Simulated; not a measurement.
**HgC2S2N2 (C2/m): the dielectric response by several routes**

Aim: the electronic dielectric constant of HgC2S2N2 (C2/m) by perturbation theory, a sum over states and the RPA step of G0W0.

Calculated with an electronic-structure code; linear response on PBE, plane waves, PAW.

This is a report of a sequence of runs, with most program output left out.

### 1. Starting point

Symmetry: C2/m, No. 12, monoclinic system. The conventional cell has a = 10.878 Å, b = 4.042 Å, c = 6.435 Å, α = 90.00°, β = 95.28°, γ = 90.00°. Nearest to Hg lie 2 S at 2.43 Å. Nearest to C lie 1 N at 1.18 Å and 1 S at 1.66 Å. Nearest to S lie 1 C at 1.66 Å and 1 Hg at 2.43 Å. Nearest to N lie 1 C at 1.18 Å. Farther neighbours and most contacts between anions are not listed.

Geometry: measured cell, ions relaxed with PBE. The runs that relaxed it are not among those shown. Spin-orbit coupling is left out unless a step names it.

### 2. Response to a homogeneous field

The response to a uniform field gives ε∞, a yardstick for the screening that GW builds on its mesh.

This step: dielectric response by perturbation theory, PBE, plane waves, PAW; PAW set soft_1.

The input, input.yaml:

```yaml
crystal:
  lattice:
    - [5.439, -2.021, 0.0]
    - [5.439, 2.021, 0.0]
    - [-0.5921680587, 0.0, 6.4076955288]
  atoms:
    - { symbol: Hg, position: [0.0, 0.0, 0.0] }
    - { symbol: C, position: [0.2661513025, 0.2661513025, 0.2233405963] }
    - { symbol: C, position: [0.7338486975, 0.7338486975, 0.7766594037] }
    - { symbol: S, position: [0.1320101513, 0.1320101513, 0.3259806969] }
    - { symbol: S, position: [0.8679898487, 0.8679898487, 0.6740193031] }
    - { symbol: "N", position: [0.3633996325, 0.3633996325, 0.1569129335] }
    - { symbol: "N", position: [0.6366003675, 0.6366003675, 0.8430870665] }
kpoints:
  mp_grid: { grid: [6, 6, 4] }
hamiltonian:
  xc: pbe
  pseudopotentials: { kind: paw, paw: { folder: soft_1 } }
scf:
  occupations: { method: fixed }
dielectric: {}
```

Command:

```bash
dft run input.yaml --threads 3 --pin off --max-ram 92160MiB --backend cuda --events-out ev --progress --plain --runs-dir out --devices 1 --max-vram 13GiB
```

Run time: 48 s. Hardware: 1 × NVIDIA H100 80GB HBM3 (shared by 6 runs) with 3 threads of AMD EPYC 7R13 (Zen 3), shared host; peak memory 2.3 GiB.

This step gave:

- stated error of ε∞: 0.016

One over ε∞ averages 0.28, near the quarter of exact exchange in PBE0.

High-frequency dielectric tensor:

```
5.43 0.00 0.19
0.00 2.75 0.00
0.19 0.00 3.46
```

Born effective charge (e), principal values of the symmetric part by kind of site:

| atom | atoms with these values | low | middle | high | mean |
| --- | --- | --- | --- | --- | --- |
| Hg1 | 1 | 1.52 | 1.90 | 2.85 | 2.09 |
| C2 | 2 | -0.11 | -0.05 | 2.24 | 0.69 |
| S4 | 2 | -1.40 | -0.26 | 0.00 | -0.55 |
| N6 | 2 | -2.22 | -0.90 | -0.45 | -1.19 |

In full for Hg1:

```
2.82 0.00 0.28
0.00 1.90 0.00
0.15 0.00 1.56
```

### 3. Independent-particle spectrum

The independent-particle spectrum shows where the oscillator strength lies, before excitons and local fields.

This step: independent-particle optics on PBE, plane waves, PAW; PAW set soft_1.

input.yaml, as its differences from that of step 2:

```diff
@@ -20,2 +20,4 @@
   occupations: { method: fixed }
-dielectric: {}
+  n_extra_bands: 96
+output:
+  optics: { e_range: [0, 25], de: 0.1, sigma: 0.2 }
```

The job ended after 36 s (1 × NVIDIA H100 80GB HBM3 (shared by 6 runs) with 3 threads; peak memory 2.4 GiB).

Numbers from this step:

* ε∞ without local fields (xx, yy, zz): 6.741, 3.112, 4.475
* electrons in the f-sum (xx, yy, zz): 39.61, 37.44, 38.18
* bands in the explicit sum (the static value is completed to all bands): 121

The sum gives ε∞ = 6.74, 3.11 and 4.47 without local fields.

The ε₂ has structure finer than the step of the table below, so its rows give means over 0.5 eV, whole bins alone (the curve runs from 0 to 25 eV). Peaks (eV: height): xx 4.10: 22.2, 5.60: 9.46; yy 6.10: 2.53, 7.60: 2.59, 9.90: 3.65, 11.40: 3.34; zz 4.10: 10.8, 6.20: 5.83, 9.10: 4.20.

Independent particles, no local fields, Gaussian width 0.2 eV. Table of ε₂ by photon energy; means over each step:

| photon energy (eV) | xx | yy | zz |
| --- | --- | --- | --- |
| 1.5 | 0 | 0 | 0 |
| 2.0 | 9.7e-5 | 8.7e-4 | 0.00108 |
| 2.5 | 0.0180 | 0.0644 | 0.0701 |
| 3.0 | 0.521 | 0.313 | 0.341 |
| 3.5 | 2.86 | 0.200 | 1.09 |
| 4.0 | 16.8 | 0.265 | 7.91 |
| 4.5 | 15.4 | 0.667 | 4.65 |
| 5.0 | 7.37 | 0.896 | 1.75 |
| 5.5 | 8.44 | 1.20 | 3.12 |
| 6.0 | 7.46 | 2.25 | 5.16 |
| 6.5 | 5.41 | 2.06 | 5.11 |
| 7.0 | 3.49 | 2.08 | 3.15 |
| 7.5 | 2.29 | 2.37 | 2.25 |
| 8.0 | 2.82 | 2.25 | 2.49 |
| 8.5 | 3.03 | 2.28 | 2.67 |
| 9.0 | 2.48 | 2.88 | 3.85 |
| 9.5 | 2.24 | 3.18 | 3.21 |
| 10.0 | 1.96 | 3.52 | 2.78 |
| 10.5 | 2.05 | 3.10 | 2.28 |
| 11.0 | 1.66 | 2.96 | 2.48 |
| 11.5 | 1.80 | 3.17 | 2.62 |
| 12.0 | 2.06 | 2.63 | 1.87 |
| 12.5 | 1.62 | 2.27 | 1.78 |
| 13.0 | 2.01 | 2.12 | 1.61 |
| 13.5 | 1.63 | 1.91 | 1.38 |
| 14.0 | 1.41 | 1.59 | 1.39 |
| 14.5 | 1.14 | 1.37 | 1.25 |
| 15.0 | 0.758 | 1.09 | 1.07 |
| 15.5 | 0.785 | 1.00 | 0.978 |
| 16.0 | 0.718 | 0.954 | 0.929 |
| 16.5 | 0.577 | 0.908 | 0.905 |
| 17.0 | 0.413 | 0.908 | 0.781 |
| 17.5 | 0.386 | 0.940 | 0.728 |
| 18.0 | 0.403 | 0.907 | 0.736 |
| 18.5 | 0.431 | 0.813 | 0.756 |
| 19.0 | 0.393 | 0.775 | 0.715 |
| 19.5 | 0.450 | 0.697 | 0.625 |
| 20.0 | 0.444 | 0.637 | 0.565 |
| 20.5 | 0.441 | 0.702 | 0.493 |
| 21.0 | 0.415 | 0.668 | 0.466 |
| 21.5 | 0.402 | 0.568 | 0.428 |
| 22.0 | 0.390 | 0.501 | 0.394 |
| 22.5 | 0.371 | 0.476 | 0.380 |
| 23.0 | 0.384 | 0.471 | 0.370 |
| 23.5 | 0.409 | 0.517 | 0.392 |
| 24.0 | 0.415 | 0.502 | 0.375 |
| 24.5 | 0.354 | 0.455 | 0.376 |

The loss function has structure finer than the step of the table below, so its rows give means over 1 eV, whole bins alone (the curve runs from 0 to 25 eV). Peaks (eV: height): xx 17.1: 2.43; yy 15.1: 0.955, 19.8: 1.04, 21.2: 1.09; zz 4.7: 0.293, 7.4: 0.367, 17.1: 1.20, 20.0: 1.28.

Independent particles, no local fields, Gaussian width 0.2 eV. Loss function against photon energy; means over each step:

| photon energy (eV) | xx | yy | zz |
| --- | --- | --- | --- |
| 1 | 0 | 0 | 0 |
| 2 | 1.0e-5 | 4.9e-4 | 2.4e-4 |
| 3 | 0.00407 | 0.0200 | 0.00793 |
| 4 | 0.0318 | 0.0216 | 0.0785 |
| 5 | 0.117 | 0.0521 | 0.174 |
| 6 | 0.128 | 0.105 | 0.127 |
| 7 | 0.238 | 0.137 | 0.299 |
| 8 | 0.366 | 0.169 | 0.269 |
| 9 | 0.380 | 0.169 | 0.230 |
| 10 | 0.487 | 0.226 | 0.365 |
| 11 | 0.566 | 0.282 | 0.377 |
| 12 | 0.512 | 0.370 | 0.508 |
| 13 | 0.536 | 0.471 | 0.631 |
| 14 | 0.655 | 0.626 | 0.730 |
| 15 | 1.08 | 0.885 | 0.906 |
| 16 | 1.37 | 0.916 | 0.995 |
| 17 | 2.16 | 0.855 | 1.12 |
| 18 | 1.53 | 0.909 | 1.04 |
| 19 | 1.17 | 0.987 | 1.13 |
| 20 | 1.03 | 0.944 | 1.24 |
| 21 | 0.970 | 1.01 | 1.12 |
| 22 | 0.857 | 0.974 | 0.938 |
| 23 | 0.741 | 0.789 | 0.756 |
| 24 | 0.798 | 0.825 | 0.710 |

Independent particles, no local fields, Gaussian width 0.2 eV. The ε₁ by photon energy:

| photon energy (eV) | xx | yy | zz |
| --- | --- | --- | --- |
| 0.0 | 6.72 | 3.09 | 4.45 |
| 0.5 | 6.78 | 3.09 | 4.48 |
| 1.0 | 6.96 | 3.12 | 4.56 |
| 1.5 | 7.31 | 3.17 | 4.72 |
| 2.0 | 7.89 | 3.26 | 5 |
| 2.5 | 8.94 | 3.45 | 5.51 |
| 3.0 | 11.1 | 3.48 | 6.29 |
| 3.5 | 15.1 | 3.46 | 7.97 |
| 4.0 | 17.6 | 3.83 | 8.79 |
| 4.5 | -0.760 | 3.96 | 0.765 |
| 5.0 | -1.39 | 3.93 | 2.77 |
| 5.5 | 1.96 | 4.30 | 4.77 |
| 6.0 | -2.16 | 4.11 | 4.14 |
| 6.5 | -2.37 | 3.26 | 0.899 |
| 7.0 | -2.05 | 3.16 | 0.664 |
| 7.5 | -0.575 | 3.33 | 1.19 |
| 8.0 | -0.293 | 2.75 | 1.87 |
| 8.5 | -0.154 | 3.14 | 2.08 |
| 9.0 | -0.400 | 2.96 | 1.88 |
| 9.5 | -0.398 | 2.67 | 0.368 |
| 10.0 | 0.0443 | 1.73 | 0.331 |
| 10.5 | -0.154 | 1.33 | 0.540 |
| 11.0 | -0.0803 | 1.23 | 0.698 |
| 11.5 | 0.299 | 0.682 | 3.7e-4 |
| 12.0 | 0.174 | 0.341 | -0.0350 |
| 12.5 | -0.175 | 0.118 | 0.132 |
| 13.0 | 0.281 | 0.319 | 0.0117 |
| 13.5 | -0.594 | -0.0492 | 0.138 |
| 14.0 | -0.343 | 0.0336 | 0.143 |
| 14.5 | -0.619 | -0.0315 | 0.0962 |
| 15.0 | -0.281 | 0.0893 | 0.121 |
| 15.5 | -0.104 | 0.294 | 0.161 |
| 16.0 | -0.110 | 0.332 | 0.311 |
| 16.5 | -0.115 | 0.410 | 0.226 |
| 17.0 | 0.0504 | 0.525 | 0.239 |
| 17.5 | 0.223 | 0.468 | 0.382 |
| 18.0 | 0.337 | 0.406 | 0.418 |
| 18.5 | 0.358 | 0.445 | 0.413 |
| 19.0 | 0.434 | 0.419 | 0.319 |
| 19.5 | 0.473 | 0.459 | 0.373 |
| 20.0 | 0.484 | 0.525 | 0.349 |
| 20.5 | 0.491 | 0.528 | 0.402 |
| 21.0 | 0.506 | 0.454 | 0.448 |
| 21.5 | 0.531 | 0.479 | 0.471 |
| 22.0 | 0.544 | 0.496 | 0.520 |
| 22.5 | 0.587 | 0.578 | 0.544 |
| 23.0 | 0.609 | 0.607 | 0.610 |
| 23.5 | 0.624 | 0.653 | 0.621 |
| 24.0 | 0.577 | 0.593 | 0.617 |
| 24.5 | 0.579 | 0.588 | 0.642 |
| 25.0 | 0.620 | 0.622 | 0.645 |

### 4. RPA screening from the G0W0 run

Now the one-shot GW correction: screening in the RPA, then the self-energy of the levels asked for. This step takes PAW set soft_1 files.

This step: G0W0 on PBE, plane waves, PAW; PAW set soft_1.

input.yaml, as its differences from that of step 3:

```diff
@@ -14,3 +14,3 @@
 kpoints:
-  mp_grid: { grid: [6, 6, 4] }
+  mp_grid: { grid: [4, 4, 4] }
 hamiltonian:
@@ -20,4 +20,7 @@
   occupations: { method: fixed }
-  n_extra_bands: 96
-output:
-  optics: { e_range: [0, 25], de: 0.1, sigma: 0.2 }
+gw:
+  n_empty_bands: 1043
+  ecut_chi: 220.0
+  qp_bands: [v2, c2]
+  qp_kpoints: band_edges
+  screening: { model: contour_deformation }
```

Elapsed: 3.3 min, on 1 × NVIDIA H100 80GB HBM3 (shared by 6 runs) with 3 threads; peak memory 6.8 GiB.

This step gave:

* bands summed: 1068
* RPA ε∞ on this mesh (eigenvalues): 2.608, 3.227, 5.150
* plane waves in the screening matrix: 1023
* G0W0 gap on the mesh: 4.028 eV
* k of the valence top: -0.5, -0.5, 0
* k of the conduction bottom: 0, 0, 0
* starting gap on the mesh: 2.210 eV
* least direct G0W0 gap on the computed points: 4.166 eV

The gap on the mesh goes from 2.21 eV to 4.03 eV, a correction of +1.82 eV. Between the two edge states, bare exchange in place of the xc potential would open the gap by 7.42 eV, and correlation takes back 5.60 eV.

Mean over the mesh in bins of 0.25 1/Å. Table of static inverse dielectric function, diagonal by length of q+G:

| length of q+G (Å⁻¹) | static inverse dielectric function, diagonal |
| --- | --- |
| 0.30 | 0.265 |
| 0.52 | 0.336 |
| 0.78 | 0.396 |
| 1.01 | 0.444 |
| 1.25 | 0.514 |
| 1.50 | 0.577 |
| 1.75 | 0.635 |
| 2.01 | 0.693 |
| 2.26 | 0.740 |
| 2.51 | 0.779 |
| 2.76 | 0.811 |
| 3.00 | 0.838 |
| 3.25 | 0.862 |
| 3.51 | 0.882 |
| 3.75 | 0.899 |
| 4.00 | 0.913 |
| 4.25 | 0.926 |
| 4.50 | 0.937 |
| 4.75 | 0.946 |
| 5.00 | 0.954 |
| 5.25 | 0.961 |
| 5.50 | 0.967 |
| 5.75 | 0.972 |
| 6.00 | 0.976 |
| 6.25 | 0.980 |
| 6.50 | 0.983 |
| 6.75 | 0.986 |
| 7.00 | 0.988 |
| 7.25 | 0.990 |
| 7.49 | 0.992 |

### 5. The values together

Times are wall times on 1 × NVIDIA H100 80GB HBM3 (shared by 6 runs) with 3 threads of AMD EPYC 7R13 (Zen 3), shared host, good to a factor of about two.

| method | mesh | ε∞, low | middle | high | mean | time |
| --- | --- | --- | --- | --- | --- | --- |
| perturbation theory (local fields and xc kernel) | 6×6×4 (response on 144 points) | 2.75 | 3.44 | 5.45 | 3.88 | 48 s |
| sum over states (no local fields) | 6×6×4 | 3.11 | 4.47 | 6.74 | 4.78 | 36 s |
| RPA with local fields, on the GW mesh | 4×4×4 | 2.61 | 3.23 | 5.15 | 3.66 | 3.3 min |

### 6. Summary of results

```
perturbation theory (local fields and xc kernel) : 2.75, 3.44, 5.45
sum over states (no local fields)                : 3.11, 4.47, 6.74
RPA with local fields, on the GW mesh            : 2.61, 3.23, 5.15
```

Mean Born effective charge: Hg1 2.09, C2 0.69, S4 -0.55, N6 -1.19 e. Distinct peaks of the ε₂ (xx) stand at 4.1 and 5.6 eV; the one at 4.1 eV is strongest. The loss function (xx) has its highest peak at 17.1 eV. The sum without local fields gives 4.78 in the mean against 3.88 by perturbation theory; local fields lower ε∞ and the xc kernel gives part of it back, though the sum also carries the error of its own mesh. The RPA values on the 4×4×4 mesh average 0.94 times those of perturbation theory (means 3.66 and 3.88, which can hide unlike anisotropies). Without the xc kernel RPA should lie a little lower, as the mean does. Ions are clamped, so the lattice part of the static constant is not in these numbers.

[Paths, hosts, dates, memory and timing lines, banners, echoed tables and standing remarks are left out of the program output.]

[Logs are printed without paths, hosts, clocks, repeated set-up lines and the standing remarks that a program may print on its own settings, such as how far it seeks lower states.]

[Runs of the session that timed out or met a known fault of the program may be left out.]

[Cells called generated may have been cut or substituted from an entry of the Crystallography Open Database or the Materials Project.]

[Hosts, paths, dates, database ids (printed as entryN), source tags and the programs' standing remarks are cut or masked in the printed files.]
